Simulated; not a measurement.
# 2H-HfCl2 bilayer (AA) in a perpendicular field, part 2 of 4

Wanted: the out-of-plane response of the 2H-HfCl2 bilayer (AA). A positive field points along +c.

Plane-wave DFT, PBE-D3(BJ), built-in PAW (the session's first sound run).

So far. Step 2 (Relaxing the slab): The lattice constant a goes from 3.561 to 3.316 Å.

## Step 3: Atoms held, field 0, start network

A sawtooth potential applies the field, turning back in the middle of the vacuum. With the dipole correction the typed value is the field outside the slab. The induced dipole is small, so the SCF threshold is tight.

The cell differs from the one that the last finished run ended in (c 51.217 → 28.428 Å).

input.yaml

```yaml
crystal:
  lattice:
    - [3.3158004724, 0.0, 0.0]
    - [-1.6579002362, 2.871567443, 0.0]
    - [0.0, 0.0, 28.4277885502]
  atoms:
    - { symbol: Cl, position: [0.3333333333, 0.6666666667, 0.316591633] }
    - { symbol: Hf, position: [0.0, 0.0, 0.3776760485] }
    - { symbol: Cl, position: [0.3333333333, 0.6666666667, 0.4386368382] }
    - { symbol: Cl, position: [0.3333333333, 0.6666666667, 0.5613631618] }
    - { symbol: Hf, position: [0.0, 0.0, 0.6223239515] }
    - { symbol: Cl, position: [0.3333333333, 0.6666666667, 0.683408367] }
kpoints:
  mp_grid: { grid: [18, 18, 1] }
  band_path:
    path: [[0, 0, 0], [0.5, 0, 0], [0.33333333, 0.33333333, 0], [0, 0, 0]]
    npoints: 16
hamiltonian:
  xc: pbe
  dispersion: d3bj
scf:
  occupations: { method: fermi_dirac, width: 0.05 }
  convergence: { dr2_threshold: 1.0e-10 }
efield:
  axis: 3
  dipole_correction: true
  ramp_position: 0.97
  ramp_width: 0.06
  amplitude: 0
output:
  dos: { projected: true, e_range: [-6, 5] }
  bader: true
  write_potential: true
  write_density: true
  volumetric_format: npy
  elf: true
```

Started as:

```sh
dft run input.yaml --threads 4 --pin off --max-ram 6144MiB --backend cpu --events-out ev --progress --plain --runs-dir out
```

Numbers of over 12 decimals in the logs are rounded to 6 here.

The program printed:

```text
[...]
Crystal: 6 atoms, lattice volume = 270.676 Å³
Basis set: ecut = 420 eV, 5387 PW (Γ)
Bands: 48, of which v1, the nominal top of the filled ones, is band 40 counted from 1 (39 counted from 0)
Symmetry: 6 space group operations
k-points: 37 of 324 (time reversal used)
[...]
SCF iter   1: F=—  HF=-35771.251588 eV  |F-HF|=—  |Δ(HF+E_count)|=         —  Δρ=3.31e-3  dr2=3.06e-2  ethr=1.77e-3  p=0.000 e·Å  D=9.39e-14 V/Å  ΔV_dip=-0.00 eV  dr2_dipole=2.46e-9  V_vac-E_F(+/−)=3.56/3.56 eV  ⟨swp⟩=8.4  Hψ=7281  notcnv=0
efield: sawtooth ramp at fractional position 0.9700 (set: `efield.ramp_position`, or a place that a band, a saddle search or an elastic batch's reference lends), width 0.0600; the density the first Hamiltonian is built on has a dipole p = 0.000 e·Å; the dipole correction subtracts the counter field D = 9.39e-14 V/Å, which shifts the + side's vacuum level by -0.00 eV against the − side's; the planar-averaged density in the ramp window peaks in size at 2.0e-5 e/Å³
[...]
SCF iter   2: F=—  HF=-35771.248953 eV  |F-HF|=—  |Δ(HF+E_count)|=   2.63e-3  Δρ=1.62e-3  dr2=7.01e-3  ethr=3.83e-5  p=0.000 e·Å  D=1.06e-5 V/Å  ΔV_dip=-0.00 eV  dr2_dipole=1.09e-9  V_vac-E_F(+/−)=3.40/3.40 eV  ⟨swp⟩=2.1  Hψ=3655  notcnv=0  defer=60
[...]
SCF iter  10: F=-35771.249569 eV  HF=-35771.249569 eV  |F-HF|=2.91e-11  |Δ(HF+E_count)|=  3.78e-10  Δρ=1.37e-7  dr2=5.36e-11  ethr=1.00e-12  p=-0.000 e·Å  D=-1.89e-8 V/Å  ΔV_dip=0.00 eV  dr2_dipole=2.06e-14  V_vac-E_F(+/−)=3.30/3.30 eV  ⟨swp⟩=9.7  Hψ=6584  notcnv=0
SCF 1 converged in 10 iterations: F = -35771.249569 eV  dr2 = 5.36e-11
[...]
NSCF: frozen V_eff on 49 k-points
efield: sawtooth ramp at fractional position 0.9700 (kept from the solve that this one continues, or follows in the run), width 0.0600; the density the first Hamiltonian is built on has a dipole p = -0.000 e·Å; the dipole correction subtracts the counter field D = -1.89e-8 V/Å, which shifts the + side's vacuum level by +0.00 eV against the − side's; the planar-averaged density in the ramp window peaks in size at 2.2e-7 e/Å³
[...]
SCF converged after 10 iterations
Free energy (F): -35771.249569 eV
[...]
Internal energy: -35771.249557 eV  (E = F + TS)
E sigma→0 (E₀):  -35771.249563 eV
Entropy (-TS):   -0.000012 eV (-0.002 meV/atom)
Fermi energy:    3.952906 eV
Dipole field:    D = 0.000000 V/Å  (p = 0.000000 e·Å, saw-weighted, corrected)
Work function:   Φ+ = 3.3027 eV   Φ− = 3.3028 eV
Levels:          The Fermi level and band energies are counted from a zero that moves with the ramp; work functions are not
[...]
--- Band table (eV; the first three rows and the last of 37) ---
  k-point 0: bands = [... 36 lower, -0.8300, -0.8300, 2.5068, 2.8175, 4.8999, 4.8999, 4.9241, 4.9241, ... 4 higher]
  k-point 1: bands = [... 36 lower, -0.8926, -0.8710, 2.5300, 2.8210, 4.8164, 4.8619, 4.9467, 4.9709, ... 4 higher]
  k-point 2: bands = [... 36 lower, -1.0042, -0.9854, 2.5817, 2.8144, 4.6352, 4.7493, 5.0911, 5.1156, ... 4 higher]
  k-point 36: bands = [... 36 lower, -2.2177, -1.9140, 3.5369, 3.5627, 5.8127, 6.0510, 6.2159, 6.2198, ... 4 higher]
--- Bader charges: 6 sites ---
  site symbol  charge [e]  shift [e]
     0     Cl     -0.6908     0.0001
     1     Hf      1.3822     0.0002
     2     Cl     -0.6914     0.0001
     3     Cl     -0.6914     0.0001
     4     Hf      1.3822     0.0002
     5     Cl     -0.6908     0.0001
  estimated error of the sums over rays = 6.7e-4 e
```

Elapsed: 24 s, on 4 threads of Arm Neoverse V2, shared host; peak memory 0.9 GiB.

Numbers from this step:

```
dipole along the normal            : 2.20e-7 e·Å
gap along the path                 : 0.8425 eV
smallest direct gap along the path : 1.670 eV
ionisation energy, upper face      : 3.693 eV
electron affinity, upper face      : 2.850 eV
gap, the smaller of path and mesh  : 0.8425 eV
```

Running mean over a fixed 2.5 Å (it still follows the layers) of the planar mean; the ramp of the sawtooth is left out. Table of electron's electrostatic potential energy less the Fermi level by z:

```csv
z (Å),electron's electrostatic potential energy less the Fermi level (eV)
4,3.30
5,3.30
6,3.29
7,2.84
8,-1.32
9,-5.57
10,-10.00
11,-9.63
12,-8.29
13,-3.37
14,0.804
15,-1.64
16,-5.83
17,-10.1
18,-9.69
19,-8.02
20,-3.16
21,1.57
22,3.24
23,3.30
24,3.30
25,3.30
```

The density of states has structure finer than the step of the table below, so its rows give means over 0.2 eV, whole bins alone (the curve runs from -6 to 1.69 eV). Peaks (eV: height): -5.78: 12.8, -5.06: 10.5, -1.34: 14.7, 0.75: 5.48.

The density of states by energy, zero at the Fermi level of the run, which the smearing sets inside the gap; means over each step:

energy (eV), density of states (states/eV a cell) and a bar:
```
     -5.8       10.9 ##############################
     -5.6        7.9 ######################
     -5.4        7.1 ####################
     -5.2        9.5 ##########################
     -5.0        4.9 ##############
     -4.8        0.8 ##
     -4.6        0.0 
     -4.4        0.0 
     -4.2        0.0 
     -4.0        0.0 
     -3.8        0.0 
     -3.6        0.0 
     -3.4        0.0 
     -3.2        0.0 
     -3.0        0.0 
     -2.8        0.0 
     -2.6        0.0 
     -2.4        0.0 
     -2.2        0.0 
     -2.0        0.0 
     -1.8        0.8 ##
     -1.6        4.0 ###########
     -1.4        7.5 #####################
     -1.2        4.1 ###########
     -1.0        1.4 ####
     -0.8        1.0 ###
     -0.6        0.8 ##
     -0.4        0.2 #
     -0.2        0.0 
      0.0        0.0 
      0.2        0.0 
      0.4        0.3 #
      0.6        2.1 ######
      0.8        3.3 #########
      1.0        2.3 ######
      1.2        2.4 ######
      1.4        2.3 ######
```

Projected DOS per atom over height of the atomic layer and energy from the Fermi level. Layers: Cl Hf Cl Cl Hf Cl from below.

Ten even steps from '0' (0.00 states/eV) to '9' (2.39 states/eV), each cell a mean:
```
030030
030030
040040
010010
000000
000000
010010
020020
090090
060060
000000
000000
000000
000000
000000
000000
000000
000000
000000
717717
617716
929929
```
Columns: height of the atomic layer (Å) from 9 to 19.4 (not evenly spaced); rows upwards: energy from the Fermi level (eV) from -5.96 to 1.69.

The electronic bands at the labelled points (eV, zero at the Fermi level of the run, which the smearing sets inside the gap):

```csv
point,band 37,band 38,band 39,band 40,band 41,band 42,band 43,band 44
Γ,-4.78,-4.78,-1.45,-1.14,0.95,0.95,0.97,0.97
halfway,-5.11,-5.08,-1.48,-1.40,0.77,1.05,1.85,1.98
M,-5.22,-5.18,-1.78,-1.70,1.95,2.17,2.35,2.61
halfway,-5.96,-5.79,-1.18,-1.12,2.11,2.32,2.40,2.53
K,-6.17,-5.87,-0.42,-0.39,1.86,2.10,2.26,2.27
halfway,-5.37,-5.35,-1.33,-1.29,0.57,0.85,2.17,2.38
Γ,-4.78,-4.78,-1.45,-1.14,0.95,0.95,0.97,0.97
```

ELF in the ca plane at fractional y = 0.667, with atoms of Cl within 0.2 Å of it. It is the smooth field of the valence electrons, not physical close to the nuclei.

Ten even steps from '0' (0.00) to '9' (0.89), each cell a mean:
```
00000000000000000112220133102221000001232113
00000000000000000001110133101110000000111013
00000000000000001356652122114665300024665212
00000000000000025799986211258999720168999731
00000000000000147999898411489889940289988851
00000000000000148996478511587469950399846862
00000000000000147997688511488679950389867862
00000000000000136899997311379999830279999841
00000000000000013578873122137887510047887411
```
Columns run along c (16.0 Å, from fractional 0.07 to 0.63 of the cell), rows up along a (3.3 Å). Atoms in or near the plane, at fractional coordinates: Cl at (0.32, 0.33), Cl at (0.44, 0.33), Cl at (0.56, 0.33).

Electrostatic potential energy in the ca plane at fractional y = 0.667, with atoms of Cl within 0.2 Å of it. With pseudopotentials it is smooth inside the atoms' cores, unlike the true potential.

Ten even steps from '0' (-48 eV) to '9' (7 eV), each cell a mean:
```
99999999999999999999998766789999999999999876
99999999999999999999998766789999999999999876
99999999999999999999998877789999999999999887
99999999999999999986678888887668999998767888
99999999999999999851137888873115899996212688
99999999999999999830006899861002899984000489
99999999999999999840016899861003899995001589
99999999999999999974358888885347999998434788
99999999999999999998888877888889999999888887
```
Columns run along c (16.0 Å, from fractional 0.07 to 0.63 of the cell; values clipped at the 3rd and 97th percentile), rows up along a (3.3 Å). Atoms in or near the plane, at fractional coordinates: Cl at (0.32, 0.33), Cl at (0.44, 0.33), Cl at (0.56, 0.33).

Valence density in the ca plane at fractional y = 0.667, with atoms of Cl within 0.2 Å of it. It is the smooth field of the valence electrons, not physical close to the nuclei.

Ten even steps from '0' (0.0 e/Å³) to '9' (1.6 e/Å³), each cell a mean:
```
00000000000000000000001244210000000000000114
00000000000000000000001255210000000000000014
00000000000000000001111123111110000000111112
00000000000000000125642111124653100002465311
00000000000000000269994111148997200015999521
00000000000000000396396211259469300027828721
00000000000000000388695211159788300026969721
00000000000000000148973111136884100013797421
00000000000000000012321122112321000001232212
```
Columns run along c (16.0 Å, from fractional 0.07 to 0.63 of the cell), rows up along a (3.3 Å). Atoms in or near the plane, at fractional coordinates: Cl at (0.32, 0.33), Cl at (0.44, 0.33), Cl at (0.56, 0.33).

The gap is 0.84 eV, with the valence edge 3.69 eV and the conduction edge 2.85 eV under the upper vacuum level. Spin-orbit coupling, left out in this run, matters for the bands of elements this heavy.

## Step 4: Atoms held, field 0.05 V/Å

input.yaml: that of step 3 with these lines changed.

```diff
@@ -28,6 +28,4 @@
   ramp_width: 0.06
-  amplitude: 0
+  amplitude: 0.05
 output:
-  dos: { projected: true, e_range: [-6, 5] }
-  bader: true
   write_potential: true
@@ -35,2 +33 @@
   volumetric_format: npy
-  elf: true
```

The program printed:

```text
[...]
Crystal: 6 atoms, lattice volume = 270.676 Å³
Basis set: ecut = 420 eV, 5387 PW (Γ)
Bands: 48, of which v1, the nominal top of the filled ones, is band 40 counted from 1 (39 counted from 0)
Symmetry: 6 space group operations
k-points: 37 of 324 (time reversal used)
[...]
k-point 0: bands = [... 36 lower, -0.7885, -0.7885, 2.4986, 2.8254, 4.8603, 4.8603, 4.9635, 4.9635, ... 4 higher]
  k-point 1: bands = [... 36 lower, -0.8749, -0.8292, 2.5214, 2.8294, 4.7838, 4.8941, 4.9071, 5.0103, ... 4 higher]
  k-point 2: bands = [... 36 lower, -1.0372, -0.9414, 2.5711, 2.8247, 4.6159, 4.7683, 5.0516, 5.1548, ... 4 higher]
  k-point 36: bands = [... 36 lower, -2.2229, -1.9069, 3.4979, 3.6014, 5.8025, 6.0610, 6.1675, 6.2679, ... 4 higher]
[key lines of the parts left out:]
SCF converged after 13 iterations
Free energy (F): -35771.250219 eV
Fermi energy:    3.958232 eV
Dipole field:    D = 0.017367 V/Å  (p = 0.025978 e·Å, saw-weighted, corrected)
```

Run time: 21 s. Hardware: 4 threads; peak memory 0.86 GiB.

The dipole is 0.0260 e·Å, and the gap 0.794 eV.

## Step 5: Atoms held, field -0.05 V/Å

input.yaml: that of step 4 with these lines changed.

```diff
@@ -28,3 +28,3 @@
   ramp_width: 0.06
-  amplitude: 0.05
+  amplitude: -0.05
 output:
```

The program printed:

```text
[...]
Crystal: 6 atoms, lattice volume = 270.676 Å³
Basis set: ecut = 420 eV, 5387 PW (Γ)
Bands: 48, of which v1, the nominal top of the filled ones, is band 40 counted from 1 (39 counted from 0)
Symmetry: 6 space group operations
k-points: 37 of 324 (time reversal used)
[...]
k-point 0: bands = [... 36 lower, -0.7885, -0.7885, 2.4986, 2.8254, 4.8603, 4.8603, 4.9635, 4.9635, ... 4 higher]
  k-point 1: bands = [... 36 lower, -0.8749, -0.8292, 2.5214, 2.8294, 4.7838, 4.8941, 4.9071, 5.0103, ... 4 higher]
  k-point 2: bands = [... 36 lower, -1.0372, -0.9414, 2.5711, 2.8247, 4.6159, 4.7683, 5.0516, 5.1548, ... 4 higher]
  k-point 36: bands = [... 36 lower, -2.2229, -1.9069, 3.4979, 3.6014, 5.8025, 6.0610, 6.1675, 6.2679, ... 4 higher]
[key lines of the parts left out:]
SCF converged after 13 iterations
Free energy (F): -35771.250219 eV
Fermi energy:    3.958232 eV
Dipole field:    D = -0.017367 V/Å  (p = -0.025978 e·Å, saw-weighted, corrected)
```

Wall time 21 s (4 threads); peak memory 0.87 GiB.

The dipole is -0.0260 e·Å, and the gap 0.794 eV.

## Step 6: Single point, field 0.1 V/Å

input.yaml: that of step 5 with these lines changed.

```diff
@@ -26,5 +26,5 @@
   dipole_correction: true
-  ramp_position: 0.97
-  ramp_width: 0.06
-  amplitude: -0.05
+  ramp_position: 0.955
+  ramp_width: 0.0901
+  amplitude: 0.1
 output:
```

The program printed:

```text
[...]
Crystal: 6 atoms, lattice volume = 270.676 Å³
Basis set: ecut = 420 eV, 5387 PW (Γ)
Bands: 48, of which v1, the nominal top of the filled ones, is band 40 counted from 1 (39 counted from 0)
Symmetry: 6 space group operations
k-points: 37 of 324 (time reversal used)
[...]
k-point 0: bands = [... 36 lower, -0.7374, -0.7374, 2.4763, 2.8468, 4.8107, 4.8107, 5.0123, 5.0123, ... 4 higher]
  k-point 1: bands = [... 36 lower, -0.8247, -0.7778, 2.4980, 2.8519, 4.7356, 4.8575, 4.9413, 5.0591, ... 4 higher]
  k-point 2: bands = [... 36 lower, -1.0057, -0.8880, 2.5438, 2.8512, 4.5756, 4.8074, 5.0020, 5.2036, ... 4 higher]
  k-point 36: bands = [... 36 lower, -2.2366, -1.8872, 3.4484, 3.6501, 5.7758, 6.0868, 6.1172, 6.3175, ... 4 higher]
[key lines of the parts left out:]
SCF converged after 13 iterations
Free energy (F): -35771.252167 eV
Fermi energy:    3.966159 eV
Dipole field:    D = 0.034749 V/Å  (p = 0.051980 e·Å, saw-weighted, corrected)
```

Run time: 20 s. Hardware: 4 threads; peak memory 0.86 GiB; 78 s of CPU time.

The dipole is 0.0520 e·Å, and the gap 0.718 eV.

## Step 7: Atoms held, field 0.2 V/Å

input.yaml: that of step 6 with these lines changed.

```diff
@@ -28,3 +28,3 @@
   ramp_width: 0.0901
-  amplitude: 0.1
+  amplitude: 0.2
 output:
```

The program printed:

```text
[...]
Crystal: 6 atoms, lattice volume = 270.676 Å³
Basis set: ecut = 420 eV, 5387 PW (Γ)
Bands: 48, of which v1, the nominal top of the filled ones, is band 40 counted from 1 (39 counted from 0)
Symmetry: 6 space group operations
k-points: 37 of 324 (time reversal used)
[...]
k-point 0: bands = [... 36 lower, -0.6355, -0.6355, 2.4074, 2.9128, 4.7122, 4.7122, 5.1081, 5.1081, ... 4 higher]
  k-point 1: bands = [... 36 lower, -0.7241, -0.6749, 2.4269, 2.9200, 4.6375, 4.7590, 5.0360, 5.1549, ... 4 higher]
  k-point 2: bands = [... 36 lower, -0.9226, -0.7800, 2.4661, 2.9259, 4.4820, 4.8965, 4.9036, 5.2994, ... 4 higher]
  k-point 36: bands = [... 36 lower, -2.2720, -1.8240, 3.3500, 3.7456, 5.6991, 6.0183, 6.1601, 6.3008, ... 4 higher]
[key lines of the parts left out:]
SCF converged after 13 iterations
Free energy (F): -35771.259975 eV
Fermi energy:    3.973657 eV
Dipole field:    D = 0.069706 V/Å  (p = 0.104270 e·Å, saw-weighted, corrected)
```

It took 19 s on 4 threads; peak memory 0.87 GiB; 76 s of CPU time.

The dipole is 0.104 e·Å, and the gap 0.546 eV.

## Step 8: Atoms held, field 0.3 V/Å

input.yaml: that of step 7 with these lines changed.

```diff
@@ -26,6 +26,8 @@
   dipole_correction: true
-  ramp_position: 0.955
-  ramp_width: 0.0901
-  amplitude: 0.2
+  ramp_position: 0.9524
+  ramp_width: 0.0951
+  amplitude: 0.3
 output:
+  dos: { projected: true, e_range: [-6, 5] }
+  bader: true
   write_potential: true
@@ -33 +35,2 @@
   volumetric_format: npy
+  elf: true
```

The program printed:

```text
[...]
Crystal: 6 atoms, lattice volume = 270.676 Å³
Basis set: ecut = 420 eV, 5387 PW (Γ)
Bands: 48, of which v1, the nominal top of the filled ones, is band 40 counted from 1 (39 counted from 0)
Symmetry: 6 space group operations
k-points: 37 of 324 (time reversal used)
[...]
k-point 36: bands = [... 36 lower, -2.2865, -1.7520, 3.2622, 3.8291, 5.6194, 5.9303, 6.2246, 6.2353, ... 4 higher]
--- Bader charges: 6 sites ---
  site symbol  charge [e]  shift [e]
     0     Cl     -0.7012     0.0001
     1     Hf      1.3818     0.0002
     2     Cl     -0.6839     0.0001
     3     Cl     -0.6990     0.0001
     4     Hf      1.3830     0.0002
     5     Cl     -0.6806     0.0001
  estimated error of the sums over rays = 6.8e-4 e
[key lines of the parts left out:]
SCF converged after 13 iterations
Free energy (F): -35771.273064 eV
Fermi energy:    3.973339 eV
Dipole field:    D = 0.105551 V/Å  (p = 0.157889 e·Å, saw-weighted, corrected)
```

Run time: 27 s. Hardware: 4 threads; peak memory 0.89 GiB; 1.7 min of CPU time.

The dipole is 0.158 e·Å, and the gap 0.381 eV.

(Part 2 of 4 ends here.)

[Logs are printed without paths, hosts, clocks, repeated set-up lines and the standing remarks that a program may print on its own settings, such as how far it seeks lower states.]

[Hosts, paths, dates, database ids (printed as entryN), source tags and the programs' standing remarks are cut or masked in the printed files.]

[Maps of the electrostatic potential energy from the program leave out the sawtooth potential of an applied field or a dipole correction, so their vacuum need not be flat; planar profiles and work functions include it.]

[The density of states shown here was stored with 400 of the rows of the run's finer table, so its peaks can read low, often by over a quarter, or be missed, and its means over a window can be off by a tenth or more.]
